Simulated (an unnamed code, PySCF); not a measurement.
Gas-phase reaction (SMILES): C[Si](F)(F)F [trifluoro(methyl)silane] + N (NH3) → N[Si](F)(F)F + C (CH4); ammonia cleaves one Si-C bond, a model of a ligand-exchange step.

Geometries: B3LYP-D3(BJ)/def2-TZVP minima from the unnamed code, one conformer each, not searched for the lowest. Cores are frozen in the correlated levels unless marked. No spin-orbit coupling. No relativistic terms. Basis-set limits of correlation are two-point, X^-3; Hartree-Fock from the larger set. Thermal terms are rigid-rotor harmonic-oscillator values from B3LYP-D3(BJ) frequencies (unnamed code or PySCF) at 298.15 K and 1 atm. 1 Eh = 627.5095 kcal/mol.

```tsv
species	E, CCSD(T)/CBS(cc-pV(T+d)Z,cc-pV(Q+d)Z) (unnamed code) (Eh)	E, PBE0-D4/def2-TZVPD (unnamed code + dftd4) (Eh)	H - E (Eh)
C[Si](F)(F)F	-628.53726	-628.87491	0.05319
N (NH3)	-56.50369	-56.51535	0.03799
N[Si](F)(F)F	-644.60700	-644.93691	0.04235
C (CH4)	-40.45816	-40.47492	0.04840
```

**Question.** Work out ΔE and ΔH at 298.15 K at the first level, then ΔH at the second.

**Answer.** 
1. ΔE = [(-644.60700) + (-40.45816)] - [(-628.53726) + (-56.50369)] = -0.02421 Eh = -15.2 kcal/mol at CCSD(T)/CBS(cc-pV(T+d)Z,cc-pV(Q+d)Z).
2. The terms H - E add up to -0.00043 Eh, so ΔH = (-0.02421 + (-0.00043))×627.5095 = -15.5 kcal/mol.
3. At PBE0-D4/def2-TZVPD the same steps give ΔE = -13.5 and ΔH = -13.8 kcal/mol, a shift of +1.7 from the first level.
4. These values are not checked against measurement here, since the tables used lack a sound gas-phase enthalpy of formation for at least one species.
